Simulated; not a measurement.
# 7Li NMR of paramagnetic Li2VP2O8

Aim: the shifts that the unpaired electrons of V give to the NMR lines of 7Li, 31P and 17O in Li2VP2O8 at 340 K.

Method: DFT, PBEsol+U, plane-wave PAW, default files (PAW set soft_2), collinear spin, scalar-relativistic.

### 1. The starting structure

Symmetry: Cc, No. 9, monoclinic system. Conventional cell: a = 9.040 Å, b = 4.624 Å, c = 13.955 Å, α = 90.00°, β = 96.62°, γ = 90.00°. Nearest to V lie 6 O at 1.81 to 2.09 Å. P has 4 O at 1.51 to 1.57 Å nearest. Nearest to P lie 4 O at 1.51 to 1.58 Å. Nearest to O lie 1 P at 1.55 Å and 1 V at 1.99 Å and 1 Li at 2.31 Å. Nearest to O lie 1 P at 1.58 Å and 1 V at 1.81 Å. Nearest to O lie 1 P at 1.51 Å and 2 Li at 1.89 to 1.99 Å. Farther neighbours and most contacts between anions are not listed.

The cell is a computed entry of the Materials Project; it need not be the form that is stable at ambient conditions. The atoms were relaxed beforehand at this level of theory at fixed cell, with all moments parallel.

### 2. Saturated spin state

The hyperfine field is read from the state with all V moments parallel, which stands for the saturated paramagnet. A Hubbard U holds the open shell closer to the ion than the plain functional does, which changes how much spin reaches the ligands.

Contents of input.yaml:

```yaml
crystal:
  lattice:
    - [4.5202476487, -2.3119940003, 0.0]
    - [4.5202476487, 2.3119940003, 0.0]
    - [-1.6091309892, 0.0, 13.8622435943]
  atoms:
    - { symbol: V, position: [-0.0211540228, 1.0340189485, 0.49547166], spin: 1.0 }
    - { symbol: V, position: [1.0340189485, -0.0211540228, 0.99547166], spin: 1.0 }
    - { symbol: P, position: [0.7180877538, 0.6115780895, 0.8839289701] }
    - { symbol: P, position: [0.6115780895, 0.7180877538, 0.3839289701] }
    - { symbol: P, position: [0.3550658389, 0.3299797083, 0.1064683477] }
    - { symbol: P, position: [0.3299797083, 0.3550658389, 0.6064683477] }
    - { symbol: O, position: [0.0642807107, 0.3135566562, 0.072360694] }
    - { symbol: O, position: [0.1724727084, 0.6214479692, 0.5292336804] }
    - { symbol: O, position: [0.1387769888, 0.5232306174, 0.69570383] }
    - { symbol: O, position: [0.6849920616, 0.9741811643, 0.4083006215] }
    - { symbol: O, position: [0.2352432105, 0.8939512773, 0.3828721764] }
    - { symbol: O, position: [0.739027882, 0.5344515395, 0.288294915] }
    - { symbol: O, position: [0.4645608943, 0.7622509625, 0.9646219077] }
    - { symbol: O, position: [0.5344515395, 0.739027882, 0.788294915] }
    - { symbol: O, position: [0.9741811643, 0.6849920616, 0.9083006215] }
    - { symbol: O, position: [0.694589776, 0.2267156474, 0.6153955277] }
    - { symbol: O, position: [0.2267156474, 0.694589776, 0.1153955277] }
    - { symbol: O, position: [0.3135566562, 0.0642807107, 0.572360694] }
    - { symbol: O, position: [0.7622509625, 0.4645608943, 0.4646219077] }
    - { symbol: O, position: [0.5232306174, 0.1387769888, 0.19570383] }
    - { symbol: O, position: [0.8939512773, 0.2352432105, 0.8828721764] }
    - { symbol: O, position: [0.6214479692, 0.1724727084, 0.0292336804] }
    - { symbol: Li, position: [0.6308532757, 0.6957892336, 0.1651158348] }
    - { symbol: Li, position: [0.6957892336, 0.6308532757, 0.6651158348] }
    - { symbol: Li, position: [0.847633034, 0.0931710746, 0.2866848347] }
    - { symbol: Li, position: [0.0931710746, 0.847633034, 0.7866848347] }
magnetization:
  spin_polarized: true
kpoints:
  mp_grid: { grid: [6, 6, 2] }
scf:
  lower_state_search: "off"
  occupations: { method: fermi_dirac, width: 0.02 }
hamiltonian:
  xc: pbesol
  hubbard: [{ species: V, l: d, u_eff: 3.25 }]
output:
  efg:
    contact_densities: true
    quadrupole_moments_barn: { V: -0.052, O: -0.02558, Li: -0.0401 }
  forces: false
  write_density: true
  write_potential: true
  elf: true
  volumetric_format: npy
```

Launch:

```console
$ dft run input.yaml --threads 4 --pin off --max-ram 16384MiB --backend cpu --events-out ev --progress --plain --runs-dir out
```

Numbers of over 12 decimals in the logs are rounded to 6 here.

Log:

```text
[a pick of lines, long numbers rounded; other set-up, energy and force rows are left out]
Functional definition: PBEsol
Crystal: 26 atoms, lattice volume = 289.743 Å³
Basis set: ecut = 420 eV, 5683 PW (Γ)
Symmetry: 2 space group operations
Magnetic group: BNS 9.37 (UNI 44), of the structure as read, at distance tolerance 6.6e-5 Å
k-points: 26 of 72 (time reversal used)
Functional: x = pbesol(κ = 0.804, μ = 0.123457), c = pbesol(β = 0.046)
SCF iter   1: F=—  HF=-18539.958151 eV  |F-HF|=—  |Δ(HF+E_count)|=         —  Δρ=6.93e-2 (↑6.93e-2 ↓5.33e-2)  dr2=6.06e1  dr2_m=6.20e-1  M=2.000 μB ∫|m|=3.617 μB  β_m=1.00  ethr=3.10e-3  ⟨swp⟩=6.9  Hψ=24148  notcnv=0  defer=225
preconditioner: auto → Kerker (q_TF=auto, 2.456 Å⁻¹)  [metal: Δε(μ)=0.008 eV  Ē_g=14.364 eV  σ=0.020 eV  W_gap=0.10  n_scr=64 (ndim 8)  ℏωp=24.9 eV  f_vac=0.028  D(μ)=10.48/eV (n_scr^D=74)]
SCF iter   2: F=—  HF=-18533.122154 eV  |F-HF|=—  |Δ(HF+E_count)|=    6.84e0  Δρ=3.69e-2 (↑3.69e-2 ↓3.18e-2)  dr2=1.37e1  dr2_m=1.45e-1  M=2.000 μB ∫|m|=3.144 μB  β_m=0.30  ethr=3.10e-3  ⟨swp⟩=3.0  Hψ=11078  notcnv=0  defer=968
preconditioner: auto → Resta (q_TF=auto, 2.456 Å⁻¹)  ε∞=3.9  [insulator: Δε(μ)=0.177 eV  Ē_g=14.660 eV  σ=0.020 eV  W_gap=0.98  n_scr=64 (ndim 8)  ℏωp=24.9 eV  f_vac=0.028  D(μ)=0.14/eV (n_scr^D=0)  ε∞_Penn≈3.9]
SCF iter   3: F=—  HF=-18531.034009 eV  |F-HF|=—  |Δ(HF+E_count)|=    2.09e0  Δρ=2.04e-2 (↑2.04e-2 ↓1.82e-2)  dr2=4.90e0  dr2_m=5.65e-2  M=2.000 μB ∫|m|=3.297 μB  β_m=0.30  ethr=3.10e-3  ⟨swp⟩=2.5  Hψ=8733  notcnv=0  defer=968
SCF iter   4: F=—  HF=-18530.457936 eV  |F-HF|=—  |Δ(HF+E_count)|=   5.76e-1  Δρ=1.20e-2 (↑1.20e-2 ↓1.09e-2)  dr2=8.81e-1  dr2_m=4.41e-2  M=2.000 μB ∫|m|=3.121 μB  β_m=0.30  ethr=3.10e-3  ⟨swp⟩=3.6  Hψ=8887  notcnv=0  defer=1036
SCF iter   5: F=—  HF=-18530.599149 eV  |F-HF|=—  |Δ(HF+E_count)|=   1.41e-1  Δρ=8.09e-3 (↑8.09e-3 ↓3.90e-3)  dr2=3.78e-1  dr2_m=4.35e-2  M=2.000 μB ∫|m|=2.925 μB  β_m=0.30  ethr=5.72e-4  ⟨swp⟩=3.1  Hψ=7745  notcnv=0  defer=1040
SCF iter   6: F=—  HF=-18530.694049 eV  |F-HF|=—  |Δ(HF+E_count)|=   9.49e-2  Δρ=3.60e-3 (↑3.60e-3 ↓2.97e-3)  dr2=5.46e-2  dr2_m=2.05e-2  M=2.000 μB ∫|m|=2.917 μB  β_m=1.00  ethr=2.45e-4  ⟨swp⟩=2.4  Hψ=6109  notcnv=0  defer=1040
SCF iter   7: F=—  HF=-18530.763576 eV  |F-HF|=—  |Δ(HF+E_count)|=   6.95e-2  Δρ=1.67e-3 (↑1.32e-3 ↓1.67e-3)  dr2=2.28e-2  dr2_m=2.88e-4  M=2.000 μB ∫|m|=2.879 μB  β_m=0.30  ethr=3.55e-5  ⟨swp⟩=3.1  Hψ=9669  notcnv=0  defer=1044
SCF iter   8: F=—  HF=-18530.792657 eV  |F-HF|=—  |Δ(HF+E_count)|=   2.91e-2  Δρ=1.24e-3 (↑1.24e-3 ↓4.62e-4)  dr2=4.01e-3  dr2_m=1.49e-3  M=2.000 μB ∫|m|=2.818 μB  β_m=0.30  ethr=1.48e-5  ⟨swp⟩=2.5  Hψ=8523  notcnv=0  defer=1044
SCF iter   9: F=—  HF=-18530.807105 eV  |F-HF|=—  |Δ(HF+E_count)|=   1.44e-2  Δρ=7.96e-4 (↑7.96e-4 ↓6.72e-4)  dr2=7.64e-4  dr2_m=1.28e-3  M=2.000 μB ∫|m|=2.792 μB  β_m=0.64  ethr=2.60e-6  ⟨swp⟩=2.4  Hψ=8404  notcnv=0  defer=1044
SCF iter  10: F=—  HF=-18530.827227 eV  |F-HF|=—  |Δ(HF+E_count)|=   2.01e-2  Δρ=1.68e-3 (↑1.68e-3 ↓3.05e-4)  dr2=1.40e-2  dr2_m=1.36e-3  M=2.000 μB ∫|m|=2.688 μB  β_m=0.54  ethr=4.96e-7  ⟨swp⟩=3.2  Hψ=9052  notcnv=0  defer=1044
[...]
SCF iter  14: F=—  HF=-18530.827616 eV  |F-HF|=—  |Δ(HF+E_count)|=   2.99e-4  Δρ=1.11e-4 (↑1.11e-4 ↓4.76e-5)  dr2=2.35e-5  dr2_m=8.60e-6  M=2.000 μB ∫|m|=2.618 μB  β_m=0.94  ethr=2.96e-8  ⟨swp⟩=2.0  Hψ=8846  notcnv=0  defer=1044
SCF iter  15: F=—  HF=-18530.827707 eV  |F-HF|=—  |Δ(HF+E_count)|=   9.15e-5  Δρ=9.39e-5 (↑9.39e-5 ↓5.81e-5)  dr2=2.71e-5  dr2_m=5.34e-6  M=2.000 μB ∫|m|=2.619 μB  β_m=0.60  ethr=1.53e-8  ⟨swp⟩=2.5  Hψ=8712  notcnv=0  defer=1044
SCF iter  16: F=—  HF=-18530.827794 eV  |F-HF|=—  |Δ(HF+E_count)|=   8.62e-5  Δρ=5.18e-5 (↑5.18e-5 ↓1.94e-5)  dr2=5.76e-6  dr2_m=1.88e-6  M=2.000 μB ∫|m|=2.620 μB  β_m=0.94  ethr=1.53e-8  ⟨swp⟩=2.1  Hψ=8432  notcnv=0  defer=1044
SCF iter  17: F=—  HF=-18530.827837 eV  |F-HF|=—  |Δ(HF+E_count)|=   4.38e-5  Δρ=3.99e-5 (↑3.99e-5 ↓3.03e-5)  dr2=1.04e-5  dr2_m=2.73e-7  M=2.000 μB ∫|m|=2.620 μB  β_m=0.77  ethr=3.74e-9  ⟨swp⟩=3.0  Hψ=9415  notcnv=0  defer=1044
SCF iter  18: F=—  HF=-18530.827836 eV  |F-HF|=—  |Δ(HF+E_count)|=   1.16e-6  Δρ=1.56e-5 (↑1.56e-5 ↓7.89e-6)  dr2=8.13e-7  dr2_m=1.62e-7  M=2.000 μB ∫|m|=2.621 μB  β_m=0.88  ethr=3.74e-9  ⟨swp⟩=2.0  Hψ=8030  notcnv=0  defer=1044
SCF iter  19: F=—  HF=-18530.827837 eV  |F-HF|=—  |Δ(HF+E_count)|=   9.92e-7  Δρ=1.10e-5 (↑1.10e-5 ↓2.35e-6)  dr2=1.65e-7  dr2_m=9.00e-8  M=2.000 μB ∫|m|=2.621 μB  β_m=0.94  ethr=5.28e-10  ⟨swp⟩=2.0  Hψ=8255  notcnv=0  defer=1044
SCF iter  20: F=—  HF=-18530.827838 eV  |F-HF|=—  |Δ(HF+E_count)|=   1.10e-6  Δρ=1.00e-5 (↑1.00e-5 ↓6.75e-6)  dr2=4.88e-7  dr2_m=4.06e-8  M=2.000 μB ∫|m|=2.621 μB  β_m=0.97  ethr=6.49e-11  ⟨swp⟩=14.9  Hψ=29409  notcnv=0
SCF iter  21: F=—  HF=-18530.827839 eV  |F-HF|=—  |Δ(HF+E_count)|=   5.94e-7  Δρ=7.26e-6 (↑7.26e-6 ↓5.68e-6)  dr2=3.52e-7  dr2_m=1.57e-8  M=2.000 μB ∫|m|=2.621 μB  β_m=0.90  ethr=1.07e-10  ⟨swp⟩=3.0  Hψ=8780  notcnv=0
SCF iter  22: F=—  HF=-18530.827839 eV  |F-HF|=—  |Δ(HF+E_count)|=   1.32e-7  Δρ=4.06e-6 (↑4.06e-6 ↓3.21e-6)  dr2=1.32e-7  dr2_m=2.28e-9  M=2.000 μB ∫|m|=2.621 μB  β_m=0.74  ethr=1.07e-10  ⟨swp⟩=2.0  Hψ=8368  notcnv=0
[...]
electrostatic potential = -619.132209 V   contact ρ = 2142.790285 e/Å³   contact ρ_s (e/Å³): all electrons -0.111831, valence -0.191232
  atom   9  O  V_zz =    +7.877836   η = 0.3183   by run symmetry: allowed   C_q = -4.8726 MHz
            electrostatic potential = -620.182245 V   contact ρ = 2142.899070 e/Å³   contact ρ_s (e/Å³): all electrons +0.013205, valence +0.002681
  atom  10  O  V_zz =   +10.323366   η = 0.3864   by run symmetry: allowed   C_q = -6.3852 MHz
            electrostatic potential = -619.542485 V   contact ρ = 2142.174591 e/Å³   contact ρ_s (e/Å³): all electrons -0.045724, valence -0.030557
  atom  11  O  V_zz =    +9.182987   η = 0.4785   by run symmetry: allowed   C_q = -5.6799 MHz
            electrostatic potential = -619.432963 V   contact ρ = 2142.494302 e/Å³   contact ρ_s (e/Å³): all electrons -0.024284, valence -0.044699
  atom  12  O  V_zz =    +8.225418   η = 0.1690   by run symmetry: allowed   C_q = -5.0876 MHz
            electrostatic potential = -620.265419 V   contact ρ = 2142.607681 e/Å³   contact ρ_s (e/Å³): all electrons +0.007145, valence -0.002834
  atom  13  O  V_zz =    +9.493814   η = 0.2274   by run symmetry: allowed   C_q = -5.8721 MHz
            electrostatic potential = -619.248239 V   contact ρ = 2142.496747 e/Å³   contact ρ_s (e/Å³): all electrons -0.098169, valence -0.159408
  atom  14  O  V_zz =    +8.225418   η = 0.1690   by run symmetry: allowed   C_q = -5.0876 MHz
            electrostatic potential = -620.265419 V   contact ρ = 2142.607681 e/Å³   contact ρ_s (e/Å³): all electrons +0.007145, valence -0.002834
  atom  15  O  V_zz =   +10.323366   η = 0.3864   by run symmetry: allowed   C_q = -6.3852 MHz
            electrostatic potential = -619.542485 V   contact ρ = 2142.174591 e/Å³   contact ρ_s (e/Å³): all electrons -0.045724, valence -0.030557
  atom  16  O  V_zz =    +8.544243   η = 0.3974   by run symmetry: allowed   C_q = -5.2848 MHz
            electrostatic potential = -619.365428 V   contact ρ = 2142.959939 e/Å³   contact ρ_s (e/Å³): all electrons -0.003928, valence -0.022522
  atom  17  O  V_zz =    +8.544243   η = 0.3974   by run symmetry: allowed   C_q = -5.2848 MHz
            electrostatic potential = -619.365428 V   contact ρ = 2142.959939 e/Å³   contact ρ_s (e/Å³): all electrons -0.003928, valence -0.022522
  atom  18  O  V_zz =    +9.502406   η = 0.6981   by run symmetry: allowed   C_q = -5.8774 MHz
            electrostatic potential = -619.422497 V   contact ρ = 2142.415980 e/Å³   contact ρ_s (e/Å³): all electrons -0.045377, valence -0.031280
  atom  19  O  V_zz =    +9.493814   η = 0.2274   by run symmetry: allowed   C_q = -5.8721 MHz
            electrostatic potential = -619.248239 V   contact ρ = 2142.496747 e/Å³   contact ρ_s (e/Å³): all electrons -0.098169, valence -0.159408
  atom  20  O  V_zz =    +7.877836   η = 0.3183   by run symmetry: allowed   C_q = -4.8726 MHz
            electrostatic potential = -620.182245 V   contact ρ = 2142.899070 e/Å³   contact ρ_s (e/Å³): all electrons +0.013205, valence +0.002681
  atom  21  O  V_zz =    +9.182987   η = 0.4785   by run symmetry: allowed   C_q = -5.6799 MHz
            electrostatic potential = -619.432963 V   contact ρ = 2142.494302 e/Å³   contact ρ_s (e/Å³): all electrons -0.024284, valence -0.044699
  atom  22  O  V_zz =    +8.865485   η = 0.0385   by run symmetry: allowed   C_q = -5.4835 MHz
            electrostatic potential = -619.132209 V   contact ρ = 2142.790285 e/Å³   contact ρ_s (e/Å³): all electrons -0.111831, valence -0.191232
  atom  23  Li V_zz =    +0.093273   η = 0.6075   by run symmetry: allowed   C_q = -0.0904 MHz
            electrostatic potential = -167.963138 V   contact ρ = 92.956434 e/Å³   contact ρ_s (e/Å³): all electrons -0.000703, valence -0.000698
  atom  24  Li V_zz =    +0.093273   η = 0.6075   by run symmetry: allowed   C_q = -0.0904 MHz
            electrostatic potential = -167.963138 V   contact ρ = 92.956434 e/Å³   contact ρ_s (e/Å³): all electrons -0.000703, valence -0.000698
  atom  25  Li V_zz =    +0.243813   η = 0.7006   by run symmetry: allowed   C_q = -0.2364 MHz
            electrostatic potential = -168.133959 V   contact ρ = 92.959088 e/Å³   contact ρ_s (e/Å³): all electrons +0.004222, valence +0.004129
  atom  26  Li V_zz =    +0.243813   η = 0.7006   by run symmetry: allowed   C_q = -0.2364 MHz
            electrostatic potential = -168.133959 V   contact ρ = 92.959088 e/Å³   contact ρ_s (e/Å³): all electrons +0.004222, valence +0.004129
--- Band table (eV; the first three rows and the last of 52) ---
  k-point 0 ↑: bands = ["-61.0835", "-61.0835", "-38.1286", "-38.1286", "-37.9601", "-37.9600", "-35.2889", "-35.2889", "-34.8581", "-34.8581", "-34.8000", "-34.8000", "-16.4953", "-16.4620", "-16.0376", "-15.9858", "-13.9292", "-13.9180", "-13.6815", "-13.6733", "-13.6486", "-13.6328", "-13.5473", "-13.5349", "-13.4781", "-13.3700", "-13.2765", "-13.1656", "-4.4393", "-4.4182", "-3.7523", "-3.7065", "-2.2579", "-2.2 [...]
  k-point 1 ↑: bands = ["-61.0835", "-61.0835", "-38.1286", "-38.1286", "-37.9600", "-37.9600", "-35.2889", "-35.2889", "-34.8581", "-34.8581", "-34.8000", "-34.8000", "-16.4795", "-16.4795", "-16.0109", "-16.0109", "-13.9232", "-13.9232", "-13.6767", "-13.6767", "-13.6416", "-13.6416", "-13.5404", "-13.5404", "-13.4395", "-13.4395", "-13.2064", "-13.2064", "-4.4291", "-4.4291", "-3.7291", "-3.7291", "-2.2483", "-2.2 [...]
  k-point 2 ↑: bands = ["-61.0835", "-61.0835", "-38.1286", "-38.1286", "-37.9601", "-37.9600", "-35.2892", "-35.2891", "-34.8582", "-34.8581", "-34.8001", "-34.8000", "-16.4285", "-16.3961", "-16.0383", "-15.9917", "-13.9462", "-13.9234", "-13.7410", "-13.7161", "-13.6648", "-13.6467", "-13.6165", "-13.5546", "-13.4551", "-13.3557", "-13.2808", "-13.1881", "-4.3193", "-4.2880", "-3.8461", "-3.7253", "-2.2514", "-2.1 [...]
  k-point 25 ↓: bands = ["-60.0148", "-60.0148", "-38.1286", "-38.1286", "-37.9590", "-37.9590", "-34.7805", "-34.7805", "-33.5388", "-33.5388", "-33.4686", "-33.4686", "-16.2237", "-16.2237", "-16.0734", "-16.0734", "-14.1906", "-14.1906", "-13.7339", "-13.7339", "-13.6996", "-13.6996", "-13.6407", "-13.6407", "-13.3695", "-13.3695", "-13.2642", "-13.2642", "-4.1355", "-4.1355", "-3.2587", "-3.2587", "-2.1736", "-2. [...]
Occupation matrices written to <dir>
[key lines of the parts left out:]
SCF converged after 23 iterations
Magnetization: 2.0000 μB (78.0000 up, 76.0000 down)
Free energy (F): -18530.827839 eV
Fermi energy:    5.142162 eV
```

Run time: 2 min. Hardware: 4 threads of Arm Neoverse V1, shared host; peak memory 1.8 GiB.

The cell holds 2.00 μB on 2 V, so S = 0.50. The contact field is B = (2μ₀/3) μB ρ_s, 7.769 T for 1 e/Å³, and A_iso = γB/(2πS) sums over all ions. The valence part leaves out the polarisation of the shells that the files keep in the core (H has none; for Li and Na most or all inner electrons count as valence):

```tsv
site	atom	atoms in cell	links to V	field (T)	valence part (T)	A_iso (MHz)
Li(1)	23	2	2 V through links of 105° (1) and 117° (1)	-0.00546	-0.00542	-0.181
Li(2)	25	2	1 V through links of 88 to 95° (2)	0.0328	0.0321	1.09
P(1)	3	2	3 V through links of 126° (1), 139° (1) and 148° (1)	0.910	0.891	31.4
P(2)	5	2	3 V through links of 121° (1), 133° (1) and 152° (1)	0.826	0.808	28.5
O(1)	7	2	bonded to 1 V at 1.99 Å	-0.353	-0.243	4.07
O(2)	8	2	bonded to 1 V at 1.81 Å	-0.869	-1.49	10.0
O(3)	9	2	no V within 3.2 Å	0.103	0.0208	-1.18
O(4)	10	2	bonded to 1 V at 1.97 Å	-0.355	-0.237	4.10
O(5)	11	2	bonded to 1 V at 1.94 Å	-0.189	-0.347	2.18
O(6)	12	2	no V within 3.2 Å	0.0555	-0.0220	-0.641
O(7)	13	2	bonded to 1 V at 1.86 Å	-0.763	-1.24	8.81
O(8)	16	2	bonded to 1 V at 2.09 Å	-0.0305	-0.175	0.352
```

Spin density in the ac plane at fractional y = 0.718, with atoms of P and O and Li within 0.2 Å of it.

Values in e/Å³, 24 rows by 14 columns, each cell a mean:
```
 0.008  0.030  0.040  0.025  0.007 -0.012 -0.045 -0.034 -0.014 -0.003  0.000  0.000 -0.001 -0.001
-0.016 -0.002  0.003  0.003  0.000 -0.009 -0.022 -0.010 -0.004 -0.001  0.000  0.000 -0.004 -0.016
 0.010 -0.001  0.000  0.001  0.000 -0.001 -0.001  0.000  0.000  0.001  0.000  0.001  0.011  0.038
 0.004  0.000  0.000  0.000  0.000  0.000  0.000  0.000  0.000  0.000  0.001  0.002  0.006  0.008
 0.001  0.000  0.000  0.000  0.000  0.000 -0.002 -0.007 -0.002  0.000  0.000  0.000  0.001  0.001
 0.000  0.000  0.000  0.000  0.000  0.000  0.000 -0.003 -0.005 -0.001  0.000  0.000  0.000  0.000
 0.000  0.000  0.000  0.000  0.000  0.000  0.000  0.000 -0.001  0.000  0.000  0.000  0.000  0.000
-0.001  0.000  0.000  0.000  0.000  0.000  0.000  0.000  0.000  0.000  0.000  0.000  0.000  0.000
 0.000  0.000  0.000  0.000  0.000  0.000  0.000  0.000  0.000  0.000  0.000  0.000  0.000  0.000
-0.001 -0.002 -0.002 -0.001  0.000  0.000  0.000  0.000  0.000  0.000  0.000  0.000  0.000  0.000
-0.010 -0.026 -0.022 -0.008 -0.001  0.000  0.000  0.000  0.000  0.000  0.000  0.000  0.000 -0.002
-0.011 -0.024 -0.017 -0.003  0.003  0.002  0.001  0.000  0.000  0.000  0.000  0.000  0.000 -0.002
 0.001  0.002  0.003  0.004  0.004  0.002  0.000 -0.001 -0.001 -0.001  0.000  0.000  0.000  0.000
 0.001  0.002  0.002  0.001 -0.001 -0.001  0.001  0.001  0.001  0.000  0.000  0.000  0.000  0.000
 0.000  0.000  0.000 -0.001 -0.003 -0.003  0.001  0.003  0.001  0.000  0.001  0.001  0.001  0.000
 0.000  0.000  0.001  0.001  0.000 -0.002 -0.001  0.000  0.000  0.000  0.001  0.001  0.001  0.001
 0.000  0.000  0.001  0.001  0.000  0.000  0.000  0.000  0.000  0.000  0.000  0.000  0.000  0.000
 0.000  0.000  0.000  0.000  0.000  0.000  0.000  0.000 -0.001 -0.001  0.000  0.000  0.000  0.000
 0.000  0.000  0.000  0.000  0.000  0.000  0.000  0.000  0.000  0.000  0.000  0.000  0.000  0.000
 0.000  0.000  0.000  0.001  0.002  0.001  0.000  0.000  0.000  0.000  0.000  0.000  0.000  0.000
-0.001 -0.003 -0.007  0.008  0.007  0.001  0.000  0.000  0.000  0.000  0.000  0.000  0.000  0.000
-0.001 -0.006 -0.022 -0.025 -0.009 -0.001  0.000  0.000  0.000  0.000  0.000  0.000  0.000  0.000
 0.004  0.006  0.005  0.002  0.001  0.000  0.000  0.000  0.000  0.000  0.000  0.000  0.001  0.001
 0.018  0.049  0.066  0.041  0.013  0.001 -0.004 -0.007 -0.004 -0.001  0.000  0.000  0.001  0.004
```
Columns run along a (5.1 Å), rows up along c (14.0 Å). Atoms in or near the plane, at fractional coordinates: P at (0.61, 0.38), O at (0.46, 0.96), O at (0.53, 0.79), O at (0.97, 0.91), O at (0.23, 0.12), Li at (0.63, 0.17).

(Part 1 of 2 ends here.)

[Logs are printed without paths, hosts, clocks, repeated set-up lines and the standing remarks that a program may print on its own settings, such as how far it seeks lower states.]

[Hosts, paths, dates, database ids (printed as entryN), source tags and the programs' standing remarks are cut or masked in the printed files.]
